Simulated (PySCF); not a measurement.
WOCl2, SMILES [O]=[W]([Cl])[Cl] (connectivity only; charge and spin as stated), neutral, multiplicity 3.

Coordinates come from a B3LYP-D3(BJ)/def2-SVP optimisation. The spin state was assumed, not searched. The def2 effective core potentials stand for the cores of W; spin–orbit coupling is left out.

Level of theory: TDA-PBE/def2-SVPD (PySCF).

Vertical excitations. Isolated molecule, no solvent.

Computed excitation energies, oscillator strengths and character:
| state | energy (eV) | λ (nm) | f | main pairs |
|---|---|---|---|---|
| root 1 | 1.62 | 765 | 0.007 | α HOMO→LUMO 99 % |
| root 2 | 2.58 | 480 | 0.003 | α HOMO−1→LUMO 93 % |
| root 3 | 2.68 | 463 | 0.000 | α HOMO→LUMO+1 99 % |
| root 4 | 3.01 | 412 | 0.000 | α HOMO→LUMO+2 93 % |
| root 5 | 3.78 | 328 | 0.005 | α HOMO−1→LUMO+1 99 % |
| root 6 | 3.89 | 318 | 0.002 | β HOMO→LUMO 99 % |
| root 7 | 4.07 | 305 | 0.001 | α HOMO−1→LUMO+2 99 % |
| root 8 | 4.08 | 304 | 0.007 | β HOMO−1→LUMO 99 % |
| root 9 | 4.08 | 304 | 0.001 | β HOMO−2→LUMO 99 % |
| root 10 | 4.28 | 290 | 0.000 | β HOMO−3→LUMO 95 % |
Unrestricted roots are not spin-pure.
